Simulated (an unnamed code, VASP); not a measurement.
# SnTeSe: VASP beside the unnamed code

One calculation is typed for both programs; each brings its own data sets. How far apart do they land? The structure shown is the start of the unnamed-code relaxation below; VASP solves that cell, so the two are compared at the walk's first step.

Main program and level: unnamed code; plane waves, with VASP 6.6.1 beside it; PBE.

## 1. The starting structure

The cell holds 3 atoms: 1 Te, 1 Sn and 1 Se. Its edges and angles: a = 3.974 Å, b = 3.974 Å, c = 30.173 Å, α = 90.0°, β = 90.0°, γ = 120.0°. As first built, before any earlier steps moved the atoms or strained the cell (in the runner's words): the Se of the upper face replaced by Te in a single layer of SnSe2. Vacuum lies along c. The height across the vacuum is the one that the program set for its solve, not the one typed.

## 2. The unnamed code: relaxation, PBE

The unnamed code runs on its default PAW (the set named soft_2) files.

The two programs are compared at the cell with which this relaxation starts, whose forces are those of its first step.

Contents of input.yaml:

```yaml
crystal:
  lattice:
    - [3.97389763, 0.0, 0.0]
    - [-1.98694881, 3.44149629, 0.0]
    - [0.0, 0.0, 19.055728]
  atoms:
    - { symbol: Te, position: [0.66666667, 0.33333333, 0.58360589] }
    - { symbol: Sn, position: [0.0, 0.0, 0.5] }
    - { symbol: Se, position: [0.33333333, 0.66666667, 0.41639411] }
  periodic: [true, true, false]
kpoints:
  mp_grid: { grid: [8, 8, 1] }
scf:
  occupations: { method: fermi_dirac, width: 0.05 }
hamiltonian:
  xc: pbe
  pseudopotentials: { kind: paw }
output:
  forces: true
  stress: true
relax:
  f_tol: 0.02
  max_steps: 50
  cell: {}
```

Command:

```console
$ dft run input.yaml --threads 4 --pin off --max-ram 8192MiB --backend cpu --events-out ev --progress --plain --runs-dir out
```

Numbers of over 12 decimals in the logs are rounded to 6 here.

Log:

```text
Warning: crystal.periodic: the lattice vector that does not repeat stood 0.000° off the slab's normal, 19.056 Å along it as the deck builds it. The run solves the slab on a vector along the normal, 30.173 Å long, with every atom where it was (on the deck's vector they left 15.87 Å outside them, and the widest stretch free of ions among them is 1.59 Å). A fractional position that the run reports is one of the run's ce [...]
crystal.periodic: the lattice vector that does not repeat stood 0.000° off the slab's normal, 19.056 Å along it as the deck builds it. The run solves the slab on a vector along the normal, 30.173 Å long, with every atom where it was (on the deck's vector they left 15.87 Å outside them, and the widest stretch free of ions among them is 1.59 Å). A fractional position that the run reports is one of the run's cell, which [...]
Engine: dft, x86_64-unknown-linux-gnu
Pseudopotentials: kind: paw
Pseudopotential: Te, paw, valence charge 16, recommended cutoff 420 eV (normal), Te.paw
Pseudopotential: Sn, paw, valence charge 14, recommended cutoff 420 eV (normal), Sn.paw
Pseudopotential: Se, paw, valence charge 16, recommended cutoff 420 eV (normal), Se.paw
Functional definition: PBE
  parameter kappa = 0.804
  parameter beta = 0.066725
  exchange = pbe_x(kappa = kappa, mu = beta*pi^2/3)
  correlation = pbe_c(beta = beta)
Crystal: 3 atoms, lattice volume = 412.646 Å³
Basis set: ecut = 420 eV, 8141 PW (Γ), exchange–correlation on 54×54×432 points (8 copies of the dense FFT grid, shifted against one another)
Bands: 28, of which v1, the nominal top of the filled ones, is band 23 counted from 1 (22 counted from 0)
Symmetry: 6 space group operations
Space group: P3m1 (ITA 156), of the structure as read, at distance tolerance 7.4e-5 Å
k-points: 10 of 64 (time reversal used)
Non-local potential: Te, projectors of the file, l = 0: 2, l = 1: 2, l = 2: 2, l = 3: 2
Non-local potential: Sn, projectors of the file, l = 0: 2, l = 1: 2, l = 2: 2, l = 3: 2
Non-local potential: Se, projectors of the file, l = 0: 2, l = 1: 2, l = 2: 3, l = 3: 1
PAW form: soft (Blöchl's): semilocal exchange-correlation on the pseudo side does not see the compensation charge
PAW one-centre angular grid: Te, 590 points (default); XC on 64 Gauss nodes
PAW one-centre angular grid: Sn, 590 points (default); XC on 64 Gauss nodes
PAW one-centre angular grid: Se, 590 points (default); XC on 64 Gauss nodes
Initial density: superposition of atomic densities (neutral atoms: chi_scale 0, normalization atom), corrected by the library's trained network
Initial wavefunctions: pseudopotential atomic-orbital guess
Functional: x = pbe(κ = 0.804, μ = 0.219515), c = pbe(β = 0.066725)
SCF iter   1: F=—  HF=-18473.564666 eV  |F-HF|=—  |Δ(HF+E_count)|=         —  Δρ=1.07e-3  dr2=3.08e-2  ethr=1.77e-3  ⟨swp⟩=16.4  Hψ=2070  notcnv=0
[...]
Crystal: 3 atoms, lattice volume = 412.598 Å³
iter 1 solved again at ethr=1.71e-4 eV; its pass at ethr=3.10e-3 eV (dr2=7.87e-2 eV) is discarded
SCF iter   1: F=—  HF=-18473.772274 eV  |F-HF|=—  |Δ(HF+E_count)|=         —  Δρ=1.36e-3  dr2=7.74e-2  ethr=1.71e-4  ⟨swp⟩=2.0  Hψ=1683  notcnv=0
preconditioner: auto → LDOS  [insulator: Δε(μ)=0.262 eV  Ē_g=8.724 eV  σ=0.050 eV  W_gap=0.56  n_scr=48 (ndim 8)  ℏωp=7.3 eV  f_vac=0.755  D(μ)=1.91/eV (n_scr^D=8)  ε∞_Penn≈1.7  β→1.0]
SCF iter   2: F=—  HF=-18473.765036 eV  |F-HF|=—  |Δ(HF+E_count)|=   7.24e-3  Δρ=3.53e-4  dr2=8.82e-4  ethr=1.68e-4  ⟨swp⟩=3.2  Hψ=390  notcnv=0
SCF iter   3: F=—  HF=-18473.764926 eV  |F-HF|=—  |Δ(HF+E_count)|=   1.10e-4  Δρ=2.50e-4  dr2=5.89e-4  ethr=1.92e-6  ⟨swp⟩=3.8  Hψ=769  notcnv=0
SCF iter   4: F=—  HF=-18473.764825 eV  |F-HF|=—  |Δ(HF+E_count)|=   1.01e-4  Δρ=7.59e-5  dr2=3.59e-5  ethr=1.28e-6  ⟨swp⟩=2.3  Hψ=512  notcnv=0
SCF iter   5: F=—  HF=-18473.764861 eV  |F-HF|=—  |Δ(HF+E_count)|=   3.67e-5  Δρ=1.37e-5  dr2=1.02e-6  ethr=7.80e-8  ⟨swp⟩=3.2  Hψ=575  notcnv=0
SCF iter   6: F=-18473.764862 eV  HF=-18473.764862 eV  |F-HF|=1.98e-8  |Δ(HF+E_count)|=   9.72e-7  Δρ=5.09e-6  dr2=1.77e-7  ethr=6.52e-10  ⟨swp⟩=7.0  Hψ=1189  notcnv=0
SCF 3 converged in 6 iterations: F = -18473.764862 eV  dr2 = 1.77e-7
relax step   3: F+E_penalty+E_count = -18473.76486242 eV  Δ(F+E_penalty+E_count) = -4.314e-3 eV  max|allowed force component| = 3.958e-1 eV/Å  Δτ_max = 0.0572 Å  P = -0.285 N/m  Ω = 412.598 Å³  energy of the carried Pulay correction = +2.183e-6 eV  fix = [c, alpha, beta]  reactions: c -0.000 N/m  (6 SCF iters, dr2 threshold 3.00e-7 eV, accepted)
[...]
relax step   4: F+E_penalty+E_count = -18473.77865247 eV  Δ(F+E_penalty+E_count) = -1.379e-2 eV  max|allowed force component| = 8.270e-2 eV/Å  Δτ_max = 0.0421 Å  P = -0.100 N/m  Ω = 415.237 Å³  energy of the carried Pulay correction = -1.171e-4 eV  fix = [c, alpha, beta]  reactions: c -0.000 N/m  (5 SCF iters, dr2 threshold 3.00e-7 eV, accepted)
[...]
relax step   5: F+E_penalty+E_count = -18473.77939161 eV  Δ(F+E_penalty+E_count) = -7.391e-4 eV  max|allowed force component| = 6.099e-3 eV/Å  Δτ_max = 0.0138 Å  P = -0.004 N/m  Ω = 415.847 Å³  energy of the carried Pulay correction = -1.446e-4 eV  fix = [c, alpha, beta]  reactions: c -0.000 N/m  (5 SCF iters, dr2 threshold 3.00e-7 eV, accepted)
[...]
relax step   6: F+E_penalty+E_count = -18473.77952638 eV  Δ(F+E_penalty+E_count) = -1.348e-4 eV  max|allowed force component| = 6.025e-3 eV/Å  Δτ_max = 0.0000 Å  P = -0.006 N/m  Ω = 415.847 Å³  fix = [c, alpha, beta]  reactions: c -0.000 N/m  stress off target by 5.73e-3 N/m on what of the cell is left free  SCF on the basis re-selected at this cell (its energy is not comparable with the rows above)  (7 SCF iters)
basis re-selected at this cell: Δ(F+E_penalty+E_count) = -1.348e-4 eV, ΔP = -0.002 N/m vs the last step (what re-selecting the basis moved, of the pressure what is left beyond the Pulay correction that the steps carried, after the strain that the cell walked since its last selection, with what the two solves' SCF thresholds leave and, on support functions, any second-order correction that the steps lacked; it is no m [...]
SCF converged after 7 iterations
Free energy (F): -18473.779526 eV
Harris-Foulkes:  -18473.779526 eV  (|F-HF|=2.12e-9)
Internal energy: -18473.768575 eV  (E = F + TS)
E sigma→0 (E₀):  -18473.774051 eV
Entropy (-TS):   -0.010951 eV (-3.650 meV/atom)
Fermi energy:    -5.200052 eV
--- Per-component energies (eV) ---
  E_band       = -1374.700581
  E_kinetic    = 484.415455
  E_local      = -85419.669073  (includes V_loc(G=0)·N_el)
  E_nonlocal   = -937.076136
  E_hartree    = 42657.800534
  E_xc         = -608.882189
  E_vxc        = -295.718193  (∫ρ·V_xc dr)
  E_paw        = -10713.724190  (= ΣΔE_a)
  E_vpaw       = -522.252934  (= ΣTr[D̂ρ^β])
  E_aug_tail   = -0.000786  (compensation charges beyond the density's cutoff)
  E_ewald      = 36063.367809
  E_smearing   = -0.010951  (= −TS)
  E_closure    = 0.000000  (closes the sum)
  Σ components = -18473.779526   (vs F -18473.779526, Δ=0.00e0)
--- Forces (eV/Å), atoms counted from 1 ---
  atom   1  Te    -0.00000000    -0.00000000     0.00335818
  atom   2  Sn    -0.00000000     0.00000000     0.00266681
  atom   3  Se     0.00000000    -0.00000000    -0.00602500
  max |Σ_I F_I| component: 7.39e-9 eV/Å
--- 2D stress c σ (N/m, compression-positive) ---
       -0.005726      -0.000000       0.000000
       -0.000000      -0.005726      -0.000000
        0.000000      -0.000000      -0.000000
  P = ½ c Tr σ = -0.0057 N/m
--- Relaxed structure (5 steps of the walk, 5 accepted, 1 SCFs on fresh bases) ---
  F+E_penalty+E_count = -18473.77952638 eV   max|allowed force component| = 6.025e-3 eV/Å   (the final SCF, on the basis selected at the relaxed cell)
  cell:  # Å, volume = 415.8470 Å³
    - [3.989280, -2.897925381162326e-9, 0]
    - [-1.994640, 3.454817, 0]
    - [0, 0, 30.172684]
  atoms:
    - { symbol: Te, position: [0.666667, 0.333333, 0.373809] }
    - { symbol: Sn, position: [-1.02813079046848e-18, 1.0281307904684814e-18, 0.312609] }
    - { symbol: Se, position: [0.333333, 0.666667, 0.260915] }
```

It took 10 s on 4 threads of Intel Xeon 6975P-C (Granite Rapids), shared host; peak memory 0.79 GiB.

The column dr2 measures how far the density is from self-consistency, as an energy; F and HF (Harris–Foulkes) agree once it is small.

## 3. VASP: single point, PBE, start cell

The same cell, functional, mesh and smearing now go to VASP, with its own data sets.

Lines of VASP's logs that name or quote its potential files are left out.

Contents of INCAR:

```
SYSTEM = SnTeSe
PREC = Accurate
ENCUT = 400
EDIFF = 1E-06
NELM = 120
ISMEAR = -1
SIGMA = 0.05
LREAL = .FALSE.
ALGO = Normal
GGA = PE
NBANDS = 19
LORBIT = 11
LWAVE = .FALSE.
LCHARG = .FALSE.
ISIF = 2
LDIPOL = .TRUE.
IDIPOL = 3
DIPOL = 0.5 0.5 0.316
LVHAR = .TRUE.
LASPH = .TRUE.
GGA_COMPAT = .FALSE.
NELMDL = -8
```

Contents of POSCAR:

```
SnTeSe
1.0
    3.9738980000      0.0000000000      0.0000000000
   -1.9869490000      3.4414960000      0.0000000000
    0.0000000000      0.0000000000     30.1726840000
Te Sn Se
1 1 1
Direct
    0.6666666182      0.3333332365      0.3685795735
    0.0000000000      0.0000000000      0.3157778075
    0.3333333818      0.6666667635      0.2629760415
```

Contents of KPOINTS:

```
Automatic mesh
0
Gamma
8 8 1
0 0 0
```

PAW data sets: Te, Sn_d and Se (PBE family, release 64).

Command:

```console
$ mpirun -np 1 vasp_std
```

Log:

```text
[banner, memory and clock lines left out]
running    1 mpi-ranks, on    1 nodes
 distrk:  each k-point on    1 cores,    1 groups
 distr:  one band on    1 cores,    1 groups

 POSCAR found type information on POSCAR TeSnSe
 POSCAR found :  3 types and       3 ions
 LDA part: xc-table for (Slater+PW92), standard interpolation
 POSCAR, INCAR and KPOINTS ok, starting setup
 FFT: planning ... GRIDC
 FFT: planning ... GRID_SOFT
 FFT: planning ... GRID
 WAVECAR not read
 entering main loop
       N       E                     dE             d eps       ncg     rms          rms(c)
DAV:   1     0.157102555161E+03    0.15710E+03   -0.93107E+03   460   0.838E+02
DAV:   2     0.645660548142E+01   -0.15065E+03   -0.14758E+03   486   0.203E+02
DAV:   3    -0.105397542030E+02   -0.16996E+02   -0.16922E+02   471   0.785E+01
DAV:   4    -0.110452107362E+02   -0.50546E+00   -0.50492E+00   543   0.164E+01
DAV:   5    -0.110566632839E+02   -0.11453E-01   -0.11452E-01   574   0.219E+00
DAV:   6    -0.110567743288E+02   -0.11104E-03   -0.11104E-03   551   0.191E-01
DAV:   7    -0.110567793408E+02   -0.50120E-05   -0.50122E-05   577   0.368E-02
DAV:   8    -0.110567794091E+02   -0.68295E-07   -0.68153E-07   460   0.452E-03    0.680E+00
DAV:   9    -0.108056953984E+02    0.25108E+00   -0.11141E+00   490   0.727E+00    0.406E+00
DAV:  10    -0.108011049045E+02    0.45905E-02   -0.41979E-01   437   0.368E+00    0.128E+00
DAV:  11    -0.107974208426E+02    0.36841E-02   -0.61007E-02   476   0.146E+00    0.405E-01
DAV:  12    -0.107953409271E+02    0.20799E-02   -0.65015E-03   557   0.653E-01    0.280E-01
DAV:  13    -0.107952230511E+02    0.11788E-03   -0.41239E-03   461   0.329E-01    0.112E-01
DAV:  14    -0.107951989027E+02    0.24148E-04   -0.64329E-04   512   0.190E-01    0.617E-02
[...]
DAV:  18    -0.107953476113E+02   -0.18615E-04   -0.72090E-07   420   0.473E-03    0.456E-03
DAV:  19    -0.107954111215E+02   -0.63510E-04   -0.51914E-06   342   0.607E-03    0.196E-03
DAV:  20    -0.107954232558E+02   -0.12134E-04   -0.76358E-07   425   0.301E-03    0.131E-03
DAV:  21    -0.107954321092E+02   -0.88534E-05   -0.25739E-07   401   0.219E-03    0.113E-03
DAV:  22    -0.107954358980E+02   -0.37889E-05   -0.72363E-08   425   0.149E-03    0.327E-04
DAV:  23    -0.107954383513E+02   -0.24533E-05   -0.33028E-08   395   0.719E-04    0.228E-04
DAV:  24    -0.107954400888E+02   -0.17376E-05   -0.22451E-08   389   0.587E-04    0.144E-04
DAV:  25    -0.107954406572E+02   -0.56834E-06   -0.87545E-09   385   0.329E-04
   1 F= -.10795441E+02 E0= -.10794522E+02  d E =-.183817E-02
```

From OUTCAR (step 3):

```text
ion  position               nearest neighbor table
   1  0.667  0.333  0.369-   2 2.79   2 2.79   2 2.79
   2  0.000  0.000  0.316-   1 2.79   3 2.79   3 2.79   1 2.79   1 2.79   3 2.79
   3  0.333  0.667  0.263-   2 2.79   2 2.79   2 2.79

  LATTYP: Found a hexagonal cell.
 ALAT       =     3.9738980000
 C/A-ratio  =     7.5927172766

 Subroutine GETGRP returns: Found  6 space group operations
 (whereof  6 operations were pure point group operations)

The static configuration has the point symmetry C_3v.

 Found     10 irreducible k-points:

   k-points           NKPTS =     10   k-points in BZ     NKDIM =     10   number of bands    NBANDS=     19

   dimension x,y,z NGX =    28 NGY =   28 NGZ =  200
   dimension x,y,z NGXF=    56 NGYF=   56 NGZF=  400

   ENCUT  =  400.0 eV  29.40 Ry    5.42 a.u.   6.48  6.48 49.20*2*pi/ulx,y,z

   NELECT =      26.0000    total number of electrons

 k-points in reciprocal lattice and weights: Automatic mesh
   0.00000000  0.00000000  0.00000000       0.016
   0.12500000  0.00000000  0.00000000       0.094
   0.25000000  0.00000000  0.00000000       0.094
   0.37500000  0.00000000  0.00000000       0.094
   0.50000000  0.00000000  0.00000000       0.047
   0.12500000  0.12500000  0.00000000       0.094
   0.25000000  0.12500000  0.00000000       0.188
   0.37500000  0.12500000  0.00000000       0.188
   0.25000000  0.25000000  0.00000000       0.094
   0.37500000  0.25000000  0.00000000       0.094

 dipolmoment           0.000000      0.000000     -0.056667 electrons x Angstroem

 average (electrostatic) potential at core
       1 -97.2170       2-110.4063       3 -60.8653

 E-fermi :  -3.2479

 k-point     1 :       0.0000    0.0000    0.0000
  band No.  band energies     occupation
    ...
      9      -4.4872      2.00000
     10      -4.1104      2.00000
     11      -4.1104      2.00000
     12      -3.5447      1.99473
     13      -3.5447      1.99473
     14      -2.1456      0.00000
     15      -0.6942      0.00000
     16       0.4129      0.00000
     17       0.4129      0.00000
     18       1.3906      0.00000
    ...

 k-point     2 :       0.1250    0.0000    0.0000
  band No.  band energies     occupation
    ...
      9      -5.3060      2.00000
     10      -4.5761      2.00000
     11      -4.4456      2.00000
     12      -4.2932      2.00000
     13      -3.4508      1.96601
     14      -1.5414      0.00000
     15      -0.1745      0.00000
     16       0.7293      0.00000
     17       0.7961      0.00000
     18       1.6300      0.00000
    ...

 k-point     3 :       0.2500    0.0000    0.0000
  band No.  band energies     occupation
    ...
      9      -6.7365      2.00000
     10      -5.3681      2.00000
     11      -5.2586      2.00000
     12      -4.2260      2.00000
     13      -3.5493      1.99520
     14      -2.0078      0.00000
     15       0.2542      0.00000
     16       1.4263      0.00000
     17       1.4941      0.00000
     18       2.2640      0.00000
    ...

  Total        2.2402596      2.2402588      3.0871983      0.0000000      0.0000000      0.0000000
  in kB        8.6982322      8.6982291     11.9866324      0.0000000      0.0000000      0.0000000
  external PRESSURE =       9.7943646 kB  Pullay stress =       0.0000000 kB

  energy-cutoff  :      400.00
  volume of cell :      412.65
      direct lattice vectors                 reciprocal lattice vectors
     3.973898000  0.000000000  0.000000000     0.251642090  0.145285655  0.000000000
    -1.986949000  3.441496000  0.000000000     0.000000000  0.290571310  0.000000000
     0.000000000  0.000000000 30.172684000     0.000000000  0.000000000  0.033142560

 POSITION                                       TOTAL-FORCE (eV/Angst)
 -----------------------------------------------------------------------------------
      1.98695      1.14717     11.12104         0.000000      0.000000      1.888589
      0.00000      0.00000      9.52786        -0.000000     -0.000000     -1.823746
      0.00000      2.29433      7.93469        -0.000000      0.000000     -0.064843
 -----------------------------------------------------------------------------------
    total drift:                                0.000000     -0.000027      0.000160

  FREE ENERGIE OF THE ION-ELECTRON SYSTEM (eV)
  ---------------------------------------------------
  free  energy   TOTEN  =       -10.7954406572 eV

  energy  without entropy=      -10.7936024896  energy(sigma->0) =      -10.79452157

 vacuum level on the upper side and lower side of the slab         1.861         2.610

 total charge
# of ion       s       p       d       tot
------------------------------------------
    1        1.391   2.036   0.034   3.461
    2        1.073   1.060  10.089  12.221
    3        1.484   2.279   0.021   3.783
--------------------------------------------------
tot          3.947   5.375  10.143  19.466

[... 3 further parts left out ...]
```

## 4. Differences

Known differences besides the potentials themselves: the unnamed code cuts the interaction across the vacuum, VASP repeats the sheet with a dipole correction (LDIPOL); the data sets hold 46 valence electrons in the unnamed code (on its default PAW (the set named soft_2) files) and 26 in VASP; the cutoff is 420 eV in the unnamed code and 400 eV in VASP. Total energies have different zeros and are not compared.

Forces (eV/Å; atoms numbered as in POSCAR):

```
atom       unnamed x, y, z          VASP x, y, z
 Te1   0.000, 0.000, 1.866   0.000, 0.000, 1.889
 Sn2  0.000, 0.000, -1.811  0.000, 0.000, -1.824
 Se3  0.000, 0.000, -0.055  0.000, 0.000, -0.065
```

The forces differ by 9.1 meV/Å r.m.s., which is 1.0 % of the r.m.s. force of 0.875 eV/Å (both taken over all components). Where the cell holds vacuum, a pressure given here is an average over it and none of the material.

## 5. Summary of results

```
r.m.s. force difference (single point, PBE, start cell) : 1.0 % of the r.m.s. force
```

**Reading.** The r.m.s. force difference is 1.0 % of the r.m.s. force (single point, PBE, start cell), within the 3 % picked in this series as the mark of a large difference. The data sets hold unlike numbers of valence electrons (46 in the unnamed code and 26 in VASP), so part of the differences may come from the potentials. How closely two codes agree says nothing of how well the functional describes the real material.

[Lines on the potential files, build, host, timing and source positions are cut from VASP's logs without a mark.]

[Logs are printed without paths, hosts, clocks, repeated set-up lines and the standing remarks that a program may print on its own settings, such as how far it seeks lower states.]

[Hosts, paths, dates, database ids (printed as entryN), source tags and the programs' standing remarks are cut or masked in the printed files.]

[VASP runs that did not converge can be left out without a line of their own.]
